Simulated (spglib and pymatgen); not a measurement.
## SnHgF6 structure problem

Space group R-3, hexagonal axes (No. 148); a = 5.230 Å, b = 5.230 Å, c = 15.298 Å, α = 90.00°, β = 90.00°, γ = 120.00°

```csv
atom,site,symmetry,x,y,z
Sn,3a,-3.,0.0000,0.0000,0.0000
Hg,3b,-3.,0.0000,0.0000,0.5000
F,18f,1,0.3560,0.0295,0.2575
```

**Question.** With the formal charges Sn +4, Hg +2, F -1, give the electrostatic site potentials and the Ewald energy per formula unit.

**Answer.** Ewald energy -130.53 eV per SnHgF6 (-12594 kJ/mol). Potentials: Sn (3a) -36.59 V, Hg (3b) -19.58 V, F (18f) 12.59 V (zero of potential: the cell average). This is the point-charge term alone, without repulsion, polarisation or covalency.

Coordinates from mp-36508 of the Materials Project (computed, not measured). Analysis: spglib and pymatgen, 0.01 Å.
